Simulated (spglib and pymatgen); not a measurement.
## Nd2AlNi2 in Immm

Space group Immm (No. 71); a = 4.252 Å, b = 5.459 Å, c = 8.596 Å, α = β = γ = 90.00°

```
atom  site  symmetry       x       y       z
----  ----  --------  ------  ------  ------
Nd      4j       mm2  0.0000  0.5000  0.2011
Al      2a       mmm  0.0000  0.0000  0.0000
Ni      4h       m2m  0.0000  0.2412  0.5000
```

Problem. Decompose the zone-centre vibrations into irreducible representations and say which are IR or Raman active.

Solution. Point group mmm, 5 atoms in the primitive cell, 15 modes. Γ = 2Ag + B1g + B2g + 2B3g + 3B1u + 3B2u + 3B3u. Acoustic: B1u + B2u + B3u. IR active: 2B1u + 2B2u + 2B3u. Raman active: 2Ag + B1g + B2g + 2B3g. Silent: none. (Labels as in phonopy's character tables, standard setting.)

Structure: Materials Project mp-1069330, relaxed with DFT. Worked out with spglib and pymatgen to 0.01 Å.
